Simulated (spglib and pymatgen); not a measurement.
## BaSi$_{2}$ in P-3m1

Space group P-3m1 (No. 164); a = 4.062 Å, b = 4.062 Å, c = 5.409 Å, α = 90.00°, β = 90.00°, γ = 120.00°

| atom | site | symmetry | x | y | z |
|---|---|---|---|---|---|
| Ba | 1a | -3m. | 0.0000 | 0.0000 | 0.0000 |
| Si | 2d | 3m. | 0.3333 | 0.6667 | 0.4358 |

In a 2×2×2 supercell of the conventional cell, repeated periodically, the Ba atom at (0.0000, 0.0000, 0.0000) of the first cell is replaced by Sc; no atom relaxes.

### Question
What space group results, and how do the sites split?

### Answer
Trigonal, point group -3m (order 12, from 12), Pearson symbol hP24. Sites in one of the equivalent settings:

Space group P-3m1 (No. 164); a = b = 8.124 Å, c = 10.818 Å, α = β = 90.00°, γ = 120.00°

| atom | site | symmetry | x | y | z |
|---|---|---|---|---|---|
| Sc | 1a | -3m. | 0.0000 | 0.0000 | 0.0000 |
| Ba | 1b | -3m. | 0.0000 | 0.0000 | 0.5000 |
| Ba | 3e | .2/m. | 0.0000 | 0.5000 | 0.0000 |
| Ba | 3f | .2/m. | 0.5000 | 0.5000 | 0.5000 |
| Si | 6i | .m. | 0.3333 | 0.1667 | 0.2821 |
| Si | 6i | .m. | 0.1667 | 0.3333 | 0.2179 |
| Si | 2d | 3m. | 0.3333 | 0.6667 | 0.2821 |
| Si | 2d | 3m. | 0.6667 | 0.3333 | 0.2179 |

Structure: Materials Project mp-7655, relaxed with DFT. Worked out with spglib and pymatgen to 0.01 Å.
